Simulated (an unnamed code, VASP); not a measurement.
# Cross-check of BiN between VASP and the unnamed code

Wanted: the spread between two codes on one cell, functional and k mesh. The cell is invented: As first built, before any earlier steps moved the atoms (in the runner's words): it takes the LuN structure with some of its atoms replaced by other elements, volume scaled by an estimate. It may not be a known or stable phase. The cell is taken from a series of VASP runs on this material, whose earlier steps may have relaxed, scaled or displaced it; both programs get it as it stands.

Calculated with the unnamed code; plane waves, with VASP 6.6.1 beside it; band structure at HSE06.

**1. Starting point**

Symmetry: Fm-3m, No. 225, cubic system. The conventional cell has a = 5.147 Å, b = 5.147 Å, c = 5.147 Å, α = 90.00°, β = 90.00°, γ = 90.00°. Bi has 6 N at 2.57 Å nearest. Nearest to N lie 6 Bi at 2.57 Å. As first built, before any earlier steps moved the atoms (in the runner's words): sites of the LuN structure (space group 225) filled with other elements, volume scaled by an estimate. Farther neighbours and most contacts between anions are not listed.

**2. The unnamed code: band structure, HSE06**

The unnamed code runs on its default PAW (the set named soft_2) files.

Levels along a path test the potential and the projectors away from the mesh points.

Contents of input.yaml:

```yaml
crystal:
  lattice:
    - [0.0, 2.5735446719, 2.5735446719]
    - [2.5735446719, 0.0, 2.5735446719]
    - [2.5735446719, 2.5735446719, 0.0]
  atoms:
    - { symbol: Bi, position: [0.0, 0.0, 0.0] }
    - { symbol: "N", position: [0.5, 0.5, 0.5] }
hamiltonian:
  xc: { exchange: pbe, correlation: pbe, exx: { coeff: 0.25, omega: 0.2 } }
  pseudopotentials: { kind: paw }
kpoints:
  mp_grid: { grid: [5, 5, 5] }
  band_path:
    path:
      - [0.0, 0.0, 0.0]
      - [0.5, 0.0, 0.5]
      - [0.5, 0.2, 0.7]
      - [0.4, 0.35, 0.75]
      - [0.15, 0.15, 0.3]
      - [0.2, 0.2, 0.2]
      - [0.55, 0.4, 0.55]
      - [0.6, 0.25, 0.65]
      - [0.5, 0.25, 0.75]
      - [0.5, 0.45, 0.55]
      - [0.5, 0.5, 0.5]
      - [0.375, 0.375, 0.75]
      - [0.5, 0.0, 0.5]
    npoints: 1
scf:
  occupations: { method: gaussian, width: 0.02 }
  n_extra_bands: 7
output:
  forces: true
  stress: true
  eigenvalues: true
```

Run with:

```bash
$ dft run input.yaml --threads 4 --pin off --max-ram 9216MiB --backend cpu --events-out ev --progress --plain --runs-dir out
```

Numbers of over 12 decimals in the logs are rounded to 6 here.

The program printed:

```text
Warning: output.stress: scf.convergence.dr2_threshold = 1e-7 eV (the SCF's general default) is looser than the 2e-10 eV advised for a printed stress (1e-10 eV for each atom of the cell: 2). What an SCF threshold leaves in a stress goes as its square root, and in the free energy as the threshold itself, and one threshold admits the most on a small cell: [figures from the program's tests cut] Set scf.convergence.dr2_threshold to 2e-10 eV or tighter. The threshold is an SCF's pass mark: one that does not reach it within its budget of iterations ends unconverged, or closes short of it on a stop that the run arms, and scf.convergence.dr2_threshold's page says what that costs each kind of run
Warning: output.stress: scf.exx.energy_threshold = 1e-6 eV is looser than the 2e-8 eV advised for a stress under a hybrid functional (1e-8 eV for each atom of the cell: 2). Every SCF of the exchange loop can meet its threshold on dr2 while the loop round them stops early: no threshold on dr2 bounds what that leaves in the stress. Set scf.exx.energy_threshold to 2e-8 eV or tighter. The threshold is the loop's pass mark: a loop that does not reach it within its budget of cycles ends unconverged, and scf.exx.energy_threshold's page has the law
scf.n_extra_bands = 7 over 10 filled bands (N_el = 20.0): the run solves 17 bands
Engine: dft, aarch64-unknown-linux-gnu
Pseudopotentials: kind: paw
Pseudopotential: Bi, paw, valence charge 15, recommended cutoff 420 eV (normal), Bi.paw
Pseudopotential: N, paw, valence charge 5, recommended cutoff 420 eV (normal), N.paw
Functional definition: unnamed
  parameter a_1 = 0.25
  parameter omega_1 = 0.2/angstrom
  exchange = pbe_x + (-a_1)*pbe_x_sr(omega_1) + a_1*exact_x_sr(omega_1)
  correlation = pbe_c
Crystal: 2 atoms, lattice volume = 34.090 Å³
Basis set: ecut = 420 eV, 645 PW (Γ), exchange–correlation on 50×50×50 points (8 copies of the dense FFT grid, shifted against one another)
Bands: 17, of which v1, the nominal top of the filled ones, is band 10 counted from 1 (9 counted from 0)
Symmetry: 48 space group operations
Space group: Fm-3m (ITA 225), of the structure as read, at distance tolerance 3.2e-5 Å
k-points: 10 of 125
Non-local potential: Bi, projectors of the file, l = 0: 2, l = 1: 2, l = 2: 2, l = 3: 2
Non-local potential: N, projectors of the file, l = 0: 2, l = 1: 2, l = 2: 1
PAW form: soft (Blöchl's): semilocal exchange-correlation on the pseudo side does not see the compensation charge
PAW frozen core: Bi, regenerated for the run's functional, and the local potential with it (the file was generated under x = pbe(κ = 0.804, μ = 0.219515), c = pbe(β = 0.066725))
PAW frozen core: N, regenerated for the run's functional, and the local potential with it (the file was generated under x = pbe(κ = 0.804, μ = 0.219515), c = pbe(β = 0.066725))
PAW one-centre angular grid: Bi, 590 points (default); XC on 64 Gauss nodes
PAW one-centre angular grid: N, 110 points (default); XC on 64 Gauss nodes
Initial density: superposition of atomic densities (neutral atoms: chi_scale 0, normalization atom), corrected by the library's trained network
Initial wavefunctions: pseudopotential atomic-orbital guess
Functional: x = pbe(κ = 0.804, μ = 0.219515), c = pbe(β = 0.066725), warm-up for x = pbe(κ = 0.804, μ = 0.219515) + 0.25 (exact − pbe) at short range (hse, ω = 0.2 Å⁻¹), c = pbe(β = 0.066725)
SCF iter   1: F=—  HF=-12779.057220 eV  |F-HF|=—  |Δ(HF+E_count)|=         —  Δρ=5.34e-3  dr2=1.28e-2  ethr=1.77e-3  ⟨swp⟩=11.3  Hψ=884  notcnv=0
preconditioner: auto → none  [insulator: Δε(μ)=0.858 eV  Ē_g=23.373 eV  σ=0.020 eV  W_gap=1.00  n_scr=14 (ndim 8)  ℏωp=28.4 eV  f_vac=0.000  D(μ)=0.00/eV (n_scr^D=0)]
SCF iter   2: F=—  HF=-12779.055849 eV  |F-HF|=—  |Δ(HF+E_count)|=   1.37e-3  Δρ=2.36e-3  dr2=2.77e-3  ethr=6.38e-5  ⟨swp⟩=4.1  Hψ=384  notcnv=0  defer=1
iter 3 solved again at ethr=4.84e-8 eV; its pass at ethr=1.38e-5 eV (dr2=9.68e-6 eV) is discarded
SCF iter   3: F=-12779.055385 eV  HF=-12779.055381 eV  |F-HF|=4.18e-6  |Δ(HF+E_count)|=   4.68e-4  Δρ=2.08e-4  dr2=9.29e-6  ethr=4.84e-8  ⟨swp⟩=4.1  Hψ=808  notcnv=0
SCF 1 stopped early in 3 iterations: F = -12779.055385 eV  dr2 = 9.29e-6
  greatest PAW one-centre occupation: 0.990 electrons in one spin orbital (limit 2), on the Bi atom at site 0 (counted from 0), in its partial waves of l = 2
Initial density: handed on by an earlier stage of this run
Initial wavefunctions: those handed on with the density
Functional: x = pbe(κ = 0.804, μ = 0.219515) + 0.25 (exact − pbe) at short range (hse, ω = 0.2 Å⁻¹), c = pbe(β = 0.066725)
Exchange kernel: α = 0.2500, screened, ω = 0.2000 Å⁻¹, Wigner–Seitz truncation, v(0) = 1120.0856 eV·Å³, q-mesh 5×5×5, nearest image of the exchange supercell L = 18.20 Å, pair-density grid 15×15×15, without the augmentation charges, whose exchange is taken in its separable form by FFT convolution over the k-point mesh (sized by the pseudopotential files, 20×20×20 at the most), smooth part of the exact exchange by density-matrix convolution
Frozen-core exchange: fock
SCF iter   1: F=—  HF=-12782.217445 eV  |F-HF|=—  |Δ(HF+E_count)|=         —  Δρ=7.71e-3  dr2=1.22e-2  ethr=4.64e-7  ⟨swp⟩=7.5  Hψ=924  notcnv=0
preconditioner: auto → none  [insulator: Δε(μ)=1.320 eV  Ē_g=25.663 eV  σ=0.020 eV  W_gap=1.00  n_scr=14 (ndim 8)  ℏωp=28.4 eV  f_vac=0.000  D(μ)=0.00/eV (n_scr^D=0)]
SCF iter   2: F=—  HF=-12782.213555 eV  |F-HF|=—  |Δ(HF+E_count)|=   3.89e-3  Δρ=3.51e-3  dr2=2.72e-3  ethr=4.64e-7  ⟨swp⟩=4.0  Hψ=467  notcnv=0
SCF iter   3: F=—  HF=-12782.219921 eV  |F-HF|=—  |Δ(HF+E_count)|=   6.37e-3  Δρ=2.61e-3  dr2=3.55e-3  ethr=4.64e-7  ⟨swp⟩=4.0  Hψ=529  notcnv=0
SCF iter   4: F=—  HF=-12782.220072 eV  |F-HF|=—  |Δ(HF+E_count)|=   1.51e-4  Δρ=3.05e-3  dr2=4.23e-3  ethr=4.64e-7  ⟨swp⟩=4.7  Hψ=510  notcnv=0
SCF iter   5: F=—  HF=-12782.219248 eV  |F-HF|=—  |Δ(HF+E_count)|=   8.24e-4  Δρ=1.30e-3  dr2=8.08e-4  ethr=4.64e-7  ⟨swp⟩=3.8  Hψ=357  notcnv=0
SCF iter   6: F=—  HF=-12782.219076 eV  |F-HF|=—  |Δ(HF+E_count)|=   1.72e-4  Δρ=2.72e-4  dr2=5.15e-5  ethr=4.64e-7  ⟨swp⟩=3.0  Hψ=311  notcnv=0
SCF iter   7: F=—  HF=-12782.219158 eV  |F-HF|=—  |Δ(HF+E_count)|=   8.20e-5  Δρ=1.69e-4  dr2=1.87e-5  ethr=1.69e-7  ⟨swp⟩=2.2  Hψ=279  notcnv=0  defer=1
SCF iter   8: F=-12782.219154 eV  HF=-12782.219155 eV  |F-HF|=2.75e-7  |Δ(HF+E_count)|=   3.63e-6  Δρ=2.45e-5  dr2=2.65e-6  ethr=7.36e-8  ⟨swp⟩=2.0  Hψ=273  notcnv=0
SCF 2 stopped early in 8 iterations: F = -12782.219154 eV  dr2 = 2.65e-6
  greatest PAW one-centre occupation: 0.991 electrons in one spin orbital (limit 2), on the Bi atom at site 0 (counted from 0), in its partial waves of l = 2
hybrid outer 1: dexx = +7.013e-3 eV, tail = 2.40e-5 eV
Exchange kernel: α = 0.2500, screened, ω = 0.2000 Å⁻¹, Wigner–Seitz truncation, v(0) = 1120.0856 eV·Å³, q-mesh 5×5×5, nearest image of the exchange supercell L = 18.20 Å, pair-density grid 15×15×15, without the augmentation charges, whose exchange is taken in its separable form by FFT convolution over the k-point mesh (sized by the pseudopotential files, 20×20×20 at the most), smooth part of the exact exchange by density-matrix convolution
Frozen-core exchange: fock
SCF iter   1: F=—  HF=-12782.219006 eV  |F-HF|=—  |Δ(HF+E_count)|=         —  Δρ=4.35e-5  dr2=9.81e-7  ethr=6.00e-7  ⟨swp⟩=4.2  Hψ=421  notcnv=0
preconditioner: auto → none  [insulator: Δε(μ)=1.319 eV  Ē_g=25.667 eV  σ=0.020 eV  W_gap=1.00  n_scr=14 (ndim 8)  ℏωp=28.4 eV  f_vac=0.000  D(μ)=0.00/eV (n_scr^D=0)]
SCF iter   2: F=—  HF=-12782.219006 eV  |F-HF|=—  |Δ(HF+E_count)|=   1.07e-7  Δρ=1.37e-5  dr2=8.02e-8  ethr=4.62e-9  ⟨swp⟩=4.0  Hψ=373  notcnv=0
SCF iter   3: F=—  HF=-12782.219007 eV  |F-HF|=—  |Δ(HF+E_count)|=   1.37e-7  Δρ=7.55e-6  dr2=1.66e-8  ethr=1.59e-10  ⟨swp⟩=4.4  Hψ=456  notcnv=0
SCF iter   4: F=-12782.219007 eV  HF=-12782.219007 eV  |F-HF|=2.70e-9  |Δ(HF+E_count)|=   3.54e-9  Δρ=2.74e-6  dr2=3.01e-9  ethr=7.86e-11  ⟨swp⟩=2.8  Hψ=301  notcnv=0  defer=5
SCF 3 converged in 4 iterations: F = -12782.219007 eV  dr2 = 3.01e-9
  Residual-converged pass: ⟨swp⟩=3.0  Hψ=363  notcnv=0  max |occ|·‖R‖ = 2.3e-6 eV (tolerance 2.4e-6 eV)  dr2=2.86e-9  dr2_onsite=1.32e-10  max |Δocc| = 0.0e0
hybrid outer 2: dexx = +1.497e-7 eV, tail = 1.10e-8 eV, Δε = 3.56e-3 eV (about 1.15e-4 eV left of the loop's levels)
NSCF: frozen V_eff on 13 k-points
hybrid SCF converged: 2 outer / 12 inner (+3 warm-up), last move |dexx| = 1.50e-7 eV, tail = 1.10e-8 eV
Stability not checked: this state was not tested for a lower state beside it, because the functional holds exact exchange (a hybrid, or Hartree-Fock), whose exchange loop this test does not read (fock_operator; see scf.lower_state_search)
Free energy (F): -12782.219007 eV
Frozen-core exchange: fock
Harris-Foulkes:  -12782.219007 eV  (|F-HF|=2.70e-9)
Internal energy: -12782.219007 eV  (E = F + TS)
E sigma→0 (E₀):  -12782.219007 eV
Fermi energy:    13.077034 eV
--- Per-component energies (eV) ---
  E_band       = -73.132500
  E_kinetic    = 425.242780
  E_local      = -1413.324885  (includes V_loc(G=0)·N_el)
  E_nonlocal   = 609.935058
  E_hartree    = 432.472176
  E_xc         = -169.827513
  E_vxc        = -175.948893  (∫ρ·V_xc dr)
  E_exx        = -47.868726  (= α·E_x^exact, valence–valence)
  E_paw        = -10786.984884  (= ΣΔE_a)
  E_vpaw       = -288.243436  (= ΣTr[D̂ρ^β])
  E_aug_tail   = -0.000344  (compensation charges beyond the density's cutoff)
  E_ewald      = -1831.992893
  E_core_change = 0.130226  (= ΣΔE_core)
  E_smearing   = -0.000000  (= −TS)
  E_closure    = -0.000000  (closes the sum)
  Σ components = -12782.219007   (vs F -12782.219007, Δ=0.00e0)
--- Forces (eV/Å), atoms counted from 1 ---
  atom   1  Bi    -0.00000000    -0.00000000     0.00000000
  atom   2  N      0.00000000    -0.00000000    -0.00000000
  max |Σ_I F_I| component: 9.40e-30 eV/Å
--- Stress (GPa, compression-positive) ---
       -5.411782       0.000000      -0.000000
        0.000000      -5.411782      -0.000000
        0.000000      -0.000000      -5.411782
  P = ⅓ Tr σ = -5.4118 GPa (-54.118 kbar)
--- Band table (eV; the first three rows and the last of 10) ---
  k-point 0: bands = [... 6 lower, 4.4843, 9.9676, 9.9676, 9.9676, 19.7032, 19.7032, 19.7032, 22.3829, ... 3 higher]
  k-point 1: bands = [... 6 lower, 3.0974, 10.1456, 10.1456, 10.8061, 16.3792, 17.9398, 17.9398, 21.2554, ... 3 higher]
  k-point 2: bands = [... 6 lower, 0.6475, 10.5392, 10.5392, 11.7468, 13.7362, 15.9259, 15.9259, 22.1379, ... 3 higher]
  k-point 9: bands = [... 6 lower, 1.4223, 6.9735, 7.0561, 11.3696, 15.3405, 17.6868, 17.8794, 22.5996, ... 3 higher]
```

Wall time 19 s (4 threads of Arm Neoverse V1, shared host); peak memory 0.71 GiB; 67 s of CPU time.

Reading the cycles: dr2 is the Hartree energy of the density residual (eV), the measure of convergence; HF is the Harris–Foulkes estimate of the energy, which meets the free energy F at convergence.

(Part 1 of 2 ends here.)

[Lines on the potential files, build, host, timing and source positions are cut from VASP's logs without a mark.]

[Logs are printed without paths, hosts, clocks, repeated set-up lines and the standing remarks that a program may print on its own settings, such as how far it seeks lower states.]

[Hosts, paths, dates, database ids (printed as entryN), source tags and the programs' standing remarks are cut or masked in the printed files.]
